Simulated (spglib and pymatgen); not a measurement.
# Dy$_{6}$CoTe$_{2}$ structure problem

This cell was written in a non-standard basis with a shifted origin.

```xyz
9
Lattice="1.4063 -4.7736 -6.6651 -3.2327 -11.5514 -7.9799 -2.5617 2.1579 -2.0860" Properties=species:S:1:pos:R:3 pbc="T T T"
Co    -0.3097    -4.0156    -7.2365
Dy    -5.1427    -8.1266    -9.2863
Dy    -2.1667    -6.7288    -7.7629
Dy    -2.6673     0.7186    -3.1759
Dy    -3.0067    -3.4062    -7.0261
Dy    -2.5286    -9.9911   -10.6931
Dy    -0.8726    -2.1047    -4.5684
Te    -2.6680    -6.7870   -10.9395
Te    -3.7456   -10.6376   -13.5995
```

Reduce this cell to its standard setting and name the space group.

Hexagonal, point group -6m2, Pearson symbol hP9; the primitive cell holds 9 atoms. Sites, in one of the equivalent choices of origin:

Space group P-62m (No. 189); a = b = 8.3179 Å, c = 3.9459 Å, α = β = 90.00°, γ = 120.00°

| atom | site | symmetry | x | y | z |
|---|---|---|---|---|---|
| Dy | 3g | m2m | 0.5997 | 0.5997 | 0.5000 |
| Dy | 3f | m2m | 0.2343 | 0.2343 | 0.0000 |
| Co | 1b | -62m | 0.0000 | 0.0000 | 0.5000 |
| Te | 2c | -6.. | 0.3333 | 0.6667 | 0.0000 |

Coordinates from mp-1079700 of the Materials Project (computed, not measured). By spglib and pymatgen, symprec 0.01 Å.
